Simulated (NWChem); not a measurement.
Molecule: CH4F2SSi; SMILES C[Si](F)(F)S

```xyz
9

C     -1.6748     1.1162     0.0000
Si     0.0154     0.3547     0.0000
F      0.8814     0.8619     1.2883
F      0.8814     0.8619    -1.2883
S     -0.1278    -1.7763     0.0000
H     -2.2431     0.8075     0.8998
H     -1.5935     2.2217     0.0000
H     -2.2431     0.8075    -0.8998
H      1.2250    -1.9435     0.0000
```
Atoms are numbered in this order, from 1.

Results from NWChem. The geometry was optimised at PBE-D3(BJ)/def2-SVP. Level: M05-2X/def2-SVP with SMD (1 M gas to 1 M solution), gas-phase geometry. Reactions with the solvent are ignored.

```json
[
 {"solvent": "water", "dielectric constant": "78.4", "solvation free energy (kcal/mol)": "(withheld)", "cavity-dispersion-structure term (kcal/mol)": "(withheld)", "dipole in solution (D)": "1.59"},
 {"solvent": "n-hexane", "dielectric constant": "1.88", "solvation free energy (kcal/mol)": "-3.6", "cavity-dispersion-structure term (kcal/mol)": "-1.1", "dipole in solution (D)": "1.48"},
 {"solvent": "1-propanol", "dielectric constant": "20.5", "solvation free energy (kcal/mol)": "-5.7", "cavity-dispersion-structure term (kcal/mol)": "-0.4", "dipole in solution (D)": "1.58"},
 {"solvent": "tetrahydrofuran", "dielectric constant": "7.43", "solvation free energy (kcal/mol)": "-5.1", "cavity-dispersion-structure term (kcal/mol)": "-0.3", "dipole in solution (D)": "1.56"},
 {"solvent": "N,N-dimethylformamide", "dielectric constant": "37.2", "solvation free energy (kcal/mol)": "-5.1", "cavity-dispersion-structure term (kcal/mol)": "0.3", "dipole in solution (D)": "1.59"},
 {"solvent": "benzene", "dielectric constant": "2.27", "solvation free energy (kcal/mol)": "-4.1", "cavity-dispersion-structure term (kcal/mol)": "-1.1", "dipole in solution (D)": "1.49"}
]
```

Task: Fill in the missing entries.

Result: 
- water, solvation free energy (kcal/mol): -2.1
- water, cavity-dispersion-structure term (kcal/mol): 3.4
